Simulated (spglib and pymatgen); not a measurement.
Space group R-3m, hexagonal axes (No. 166); a = 3.3622 Å, b = 3.3622 Å, c = 19.5851 Å, α = 90.00°, β = 90.00°, γ = 120.00°

```json
[
 {"atom": "Mn", "site": "3a", "symmetry": "-3m", "x": "0.0000", "y": "0.0000", "z": "0.0000"},
 {"atom": "S", "site": "6c", "symmetry": "3m", "x": "0.0000", "y": "0.0000", "z": "0.4001"}
]
```

Problem. List all atoms of the conventional cell.

Solution. 9 atoms, in fractional coordinates:

```tsv
atom	x	y	z
Mn	0.0000	0.0000	0.0000
Mn	0.3333	0.6667	0.6667
Mn	0.6667	0.3333	0.3333
S	0.0000	0.0000	0.4001
S	0.0000	0.0000	0.5999
S	0.3333	0.6667	0.0668
S	0.3333	0.6667	0.2666
S	0.6667	0.3333	0.7334
S	0.6667	0.3333	0.9332
```

Structure: Materials Project mp-1422029, relaxed with DFT. Analysis: spglib and pymatgen, 0.01 Å.
